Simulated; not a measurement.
This concerns the energy of the planar defects of cell A: its excess over the perfect crystal divided by two times its cross-section, so a mean of the two. Reaction: 16 GaP (zinc blende) → cell A.

Cell A: a periodic cell of GaP (zinc blende, F-43m) with two planar defects parallel to (110), composition Ga16P16, 21.4 Å² in cross-section and 31.2 Å long, its in-plane vectors held at the host's; spin state with PBE: run without spin, k-point mesh 6×4×1.
```yaml
crystal:
  lattice:
    - [3.89375, 0.00000, 0.00000]
    - [0.00000, 5.50660, 0.00000]
    - [0.00000, 0.00000, 31.16743]
  atoms:
    - { symbol: Ga, position: [0.00000, 0.98250, 0.99876] }
    - { symbol: Ga, position: [0.00000, 0.96163, 0.25066] }
    - { symbol: P, position: [0.00000, 0.02564, 0.49992] }
    - { symbol: P, position: [0.00000, 0.03844, 0.74932] }
    - { symbol: Ga, position: [0.50000, 0.46163, 0.18684] }
    - { symbol: Ga, position: [0.50000, 0.48250, 0.43874] }
    - { symbol: P, position: [0.50000, 0.53844, 0.68818] }
    - { symbol: P, position: [0.50000, 0.52564, 0.93758] }
    - { symbol: Ga, position: [0.50000, 0.45807, 0.06178] }
    - { symbol: Ga, position: [0.50000, 0.46147, 0.31158] }
    - { symbol: P, position: [0.50000, 0.54064, 0.56372] }
    - { symbol: P, position: [0.50000, 0.53825, 0.81331] }
    - { symbol: Ga, position: [0.00000, 0.96147, 0.12592] }
    - { symbol: Ga, position: [0.00000, 0.95807, 0.37572] }
    - { symbol: P, position: [0.00000, 0.03825, 0.62419] }
    - { symbol: P, position: [0.00000, 0.04064, 0.87378] }
    - { symbol: P, position: [0.00000, 0.20936, 0.06372] }
    - { symbol: P, position: [0.00000, 0.21175, 0.31331] }
    - { symbol: Ga, position: [0.00000, 0.29193, 0.56178] }
    - { symbol: Ga, position: [0.00000, 0.28853, 0.81158] }
    - { symbol: P, position: [0.50000, 0.72436, 0.99992] }
    - { symbol: P, position: [0.50000, 0.71156, 0.24932] }
    - { symbol: Ga, position: [0.50000, 0.76750, 0.49876] }
    - { symbol: Ga, position: [0.50000, 0.78837, 0.75066] }
    - { symbol: P, position: [0.50000, 0.71175, 0.12419] }
    - { symbol: P, position: [0.50000, 0.70936, 0.37378] }
    - { symbol: Ga, position: [0.50000, 0.78853, 0.62592] }
    - { symbol: Ga, position: [0.50000, 0.79193, 0.87572] }
    - { symbol: P, position: [0.00000, 0.21156, 0.18818] }
    - { symbol: P, position: [0.00000, 0.22436, 0.43758] }
    - { symbol: Ga, position: [0.00000, 0.28837, 0.68684] }
    - { symbol: Ga, position: [0.00000, 0.26750, 0.93874] }
```

Reference: GaP (zinc blende, F-43m), 2 atoms in the cell, the relaxed perfect crystal repeated, atoms not moved again, k-point mesh 6×4×11 on the run's own vectors.

All numbers come from an electronic-structure code, plane waves with PAW, its PAW set soft_1, cutoff 420 eV, 500 eV for r2SCAN. The structures are at rest with PBE, within the held lattices; other levels are single points on them. HSE06 runs on coarser k-point meshes, mended by the PBE difference between the two meshes. Neutral cells; Fermi-Dirac smearing of at most 0.05 eV in the solids, energies taken to zero width. The lattices are those relaxed with PBE, so at other levels the solids can be strained, which adds to the spread. Larger cells are relaxed from a start prepared with the learned potential CHGNet, on a coarser mesh till forces fall under 0.03 eV/Å, which some starts already meet. A dispersion term (D3(BJ), or D4 for r2SCAN) was computed beside these levels and is taken off wherever the name lacks it. Space groups of crystals are read within 0.01 Å. Static lattices, no vibrational contributions. The structures are the rest points that the relaxations reached, not proven lowest. Values are for these cell sizes. The meshes may leave some tens of mJ/m² unsettled. Cell A has symmetry Pnnm within 0.02 Å and got no random move, so less symmetric positions, which may lie lower, weren't tried. Values are rounded to 10 mJ/m².

### Question
Estimate the value that PBE returns for this input.

### Answer
490 mJ/m², for 16 GaP (zinc blende) → cell A.

### Question
List the value at the remaining levels and say how far they part.

### Answer
```tsv
Level	value (mJ/m²)	less PBE
r2SCAN	560	70
HSE06	570	80
```

The levels shown span 80 mJ/m², from PBE (490) to HSE06 (570).
